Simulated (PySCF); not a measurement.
Gas-phase reaction: 3 Al2H6 + C3H3 (propargyl) + 3 C3H7 (n-propyl) → 6 AlH(CH3)2

Method: PySCF energies plus ideal-gas RRHO corrections (1 bar). † marks an energy on the PBE0/def2-TZVP geometry and frequencies; other levels use their own. MP2 freezes the core. 6-31G* has spherical d functions here. Open shells (unrestricted): C3H3 (propargyl) (multiplicity 2), C3H7 (n-propyl) (multiplicity 2); the rest are closed-shell singlets. B3LYP is the form with VWN-RPA correlation. Al2H6, AlH(CH3)2: computed as isolated molecules; such fragments, hydroxides, amides, oligomers or adducts are transient or little studied in the gas. MP2 isn't extrapolated to the basis-set limit. Warning, spin contamination: C3H3 (propargyl) (HF/def2-TZVP†, MP2/def2-TZVPP†).

```
level             ΔH°(298 K), kJ
----------------  --------------
B3LYP/6-31G*                -907
B3LYP/def2-TZVP†             ___
HF/def2-TZVP†                ___
MP2/def2-TZVPP†            -1062
PBE0/def2-TZVP              -946
```

Question: What belongs in the gaps?

Answer: 
- B3LYP/def2-TZVP†, ΔH°(298 K), kJ: -928
- HF/def2-TZVP†, ΔH°(298 K), kJ: -681
